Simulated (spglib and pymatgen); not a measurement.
Space group P2₁/c (No. 14); a = 5.0371 Å, b = 8.4390 Å, c = 8.6427 Å, α = γ = 90.00°, β = 119.85°

| atom | site | symmetry | x | y | z |
|---|---|---|---|---|---|
| Zn | 4e | 1 | 0.0447 | 0.3621 | 0.1201 |
| Zn | 2a | -1 | 0.0000 | 0.0000 | 0.0000 |
| P | 4e | 1 | 0.6639 | 0.1911 | 0.1964 |
| O | 4e | 1 | 0.1830 | 0.8567 | 0.2478 |
| O | 4e | 1 | 0.1932 | 0.5801 | 0.1403 |
| O | 4e | 1 | 0.3181 | 0.1980 | 0.1270 |
| O | 4e | 1 | 0.7256 | 0.1307 | 0.0512 |

**Question.** Do the factor-group analysis of the Γ-point phonons.

**Answer.** Point group 2/m, 26 atoms in the primitive cell, 78 modes. Γ = 18Ag + 18Bg + 21Au + 21Bu. Acoustic: Au + 2Bu. IR active: 20Au + 19Bu. Raman active: 18Ag + 18Bg. Silent: none. (Labels as in phonopy's character tables, standard setting.)

**Question.** State what symmetry allows for the dielectric, piezoelectric and elastic tensors.

**Answer.** 
| Quantity | Result |
|---|---|
| Point group | 2/m |
| Centre of inversion | yes |
| Chiral (Sohncke) group | no |
| Spontaneous polarisation | forbidden |
| Dielectric tensor | 4 independent; non-zero ε11, ε22, ε33, ε13 |
| Piezoelectric tensor | all zero |
| Elastic tensor | 13 independent; non-zero C11, C12, C13, C15, C22, C23, C25, C33, C35, C44, C46, C55, C66 |

(Cartesian frame: b along y, a along x; Voigt indices.)

Structure: Materials Project mp-31005, relaxed with DFT. Analysis: spglib and pymatgen, 0.01 Å.
